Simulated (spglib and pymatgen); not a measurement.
Space group P-62m (No. 189); a = b = 12.692 Å, c = 4.035 Å, α = β = 90.00°, γ = 120.00°

```
atom  site  symmetry       x       y       z
----  ----  --------  ------  ------  ------
La      3g       m2m  0.1836  0.1836  0.5000
La      2c      -6..  0.3333  0.6667  0.0000
P       3f       m2m  0.0000  0.1885  0.0000
P       6k       m..  0.1691  0.4749  0.5000
P       3f       m2m  0.0000  0.6241  0.0000
Ru      3f       m2m  0.0000  0.4451  0.0000
Ru      3g       m2m  0.7147  0.7147  0.5000
Ru      6j       m..  0.1842  0.3783  0.0000
Ru      6k       m..  0.1246  0.6339  0.5000
Ru      1a      -62m  0.0000  0.0000  0.0000
```

Primitive lattice vectors (Å):
```
12.6924   0.0000   0.0000
-6.3462  10.9919   0.0000
 0.0000   0.0000   4.0349
```

**Question.** Compute the reciprocal basis b1, b2, b3 (a_i·b_j = 2π δ_ij).

**Answer.** rows in 1/Å:
```
0.4950  0.2858  0.0000
0.0000  0.5716  0.0000
0.0000  0.0000  1.5572
```

Zone volume 0.4406 Å⁻³.

**Question.** How many irreducible k-points remain of a Γ-centred 4×4×11 mesh, with time reversal?

**Answer.** 24 of 176.

Coordinates from mp-1199456 of the Materials Project (computed, not measured). Analysis: spglib and pymatgen, 0.01 Å.
